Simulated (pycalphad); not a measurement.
## Effect of Fe content in Al-Mg-Fe

Source of the numbers: pycalphad with the COST 507 light-alloy database (1999); pressure 1 atm. These are 1990s assessments: newer ones move some temperatures and phases. Not assessed as a whole: an extrapolation from subsystems, which can miss ternary compounds. Amounts are mole fractions of atoms.

### Question
One of these alloys has its liquidus at 1263 K, its solidus at 724 K, and holds FCC_A1 0.47, ALMG_BETA 0.36, AL13FE4 0.17 at 450 K. Which?
A. Al-15.6Mg-3.9Fe (at.%)
B. Al-15.6Mg-1.95Fe (at.%)
C. Al-15.6Mg-5.85Fe (at.%)
D. Al-15.6Mg-7.8Fe (at.%)

### Answer
A, Al-15.6Mg-3.9Fe (at.%). The others: Al-15.6Mg-1.95Fe (at.%), liquidus 1183, solidus 724; Al-15.6Mg-5.85Fe (at.%), liquidus 1310, solidus 724; Al-15.6Mg-7.8Fe (at.%), liquidus 1340, solidus 724

Database names, with the compositions (at.%) that they take in these runs: AL13FE4: Al 76 Fe 24; ALMG_BETA: Al 61 Mg 39. FCC_A1 is fcc.
